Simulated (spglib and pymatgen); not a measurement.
**Ca₂SiSe₄: a form to analyse**

This cell was written in a non-standard basis with a shifted origin.

```xyz
28
Lattice="14.2386 8.5633 0.0000 14.2386 8.5633 6.5472 0.0000 -8.5633 -6.5472" Properties=species:S:1:pos:R:3 pbc="T T T"
Ca    24.1768     7.3039    -0.8344
Ca    13.8087     0.8813    -0.7155
Ca     6.6894    -3.4003    -3.9890
Ca    20.9280     9.4447     2.5581
Ca    24.7984    11.5855     2.4392
Ca    17.6792     3.0222    -0.5966
Ca    13.8087     5.1630    -0.7155
Ca    17.0575     7.3039     2.6770
Se    18.5335     5.5052     0.8377
Se    25.6528     9.1025     1.0049
Se    12.4849     7.3039     4.1752
Se    12.9961     3.0222    -2.5047
Se     9.0839     1.2235    -2.2687
Se    16.2032     4.8208    -2.4359
Se    14.6213     7.3039     1.0738
Se    23.3225    13.3842     4.2785
Se    20.1154    11.5855     4.3474
Se    11.4142     5.5052     1.0049
Se     8.0132     3.0222     0.9017
Se     5.3657    -1.2595    -2.3326
Se    16.2032     1.2235    -2.4359
Se    15.1325     3.0222     0.9410
Se    21.7406     7.3039     0.7688
Se    18.5335     9.1025     0.8377
Si    12.4939     7.3039     1.9179
Si    19.6132     7.3039    -0.0752
Si    15.1235     3.0222    -3.3488
Si     8.0042     3.0222    -1.3557
```

Reduce this cell to its standard setting and name the space group.

Orthorhombic, point group mmm, Pearson symbol oP28; the primitive cell holds 28 atoms. Sites, in one of the equivalent choices of origin:

Space group Pnma (No. 62); a = 14.2386 Å, b = 8.5633 Å, c = 6.5472 Å, α = β = γ = 90.00°

| atom | site | symmetry | x | y | z |
|---|---|---|---|---|---|
| Ca | 4a | -1 | 0.0000 | 0.0000 | 0.0000 |
| Ca | 4c | .m. | 0.2282 | 0.2500 | 0.5182 |
| Si | 4c | .m. | 0.4077 | 0.2500 | 0.0978 |
| Se | 4c | .m. | 0.0930 | 0.7500 | 0.2530 |
| Se | 4c | .m. | 0.0571 | 0.2500 | 0.2733 |
| Se | 8d | 1 | 0.3318 | 0.0400 | 0.2372 |

The structure is the DFT-relaxed one (GGA, GGA+U or r2SCAN) of Materials Project entry mp-1194183. By spglib and pymatgen, symprec 0.01 Å.
